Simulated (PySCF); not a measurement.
Gas-phase reaction: 2 InH2Cl → InHCl2 + InH + H2

Computed with PySCF and rigid-rotor harmonic-oscillator thermochemistry at 1 bar. † marks an energy on the PBE0/def2-TZVP geometry and frequencies. All species are closed-shell singlets. In: scalar-relativistic def2 core potential, no spin-orbit coupling. InH2Cl, InHCl2, InH: computed as isolated molecules; such fragments, hydroxides, amides, oligomers or adducts are transient or little studied in the gas.

ωB97X-V/def2-TZVP† gives ΔH°(298 K) = 41 kJ.

What do ωB97M-V/def2-TZVP†, r2SCAN/def2-TZVP†, PBE/def2-TZVP† give?

ωB97M-V/def2-TZVP†: 33 kJ; r2SCAN/def2-TZVP†: 33 kJ; PBE/def2-TZVP†: 18 kJ. For scale, ΔH°(298 K) is 41 kJ at this level, 33 kJ at ωB97M-V/def2-TZVP†, and runs from -27 to 58 kJ over the 18 levels computed.
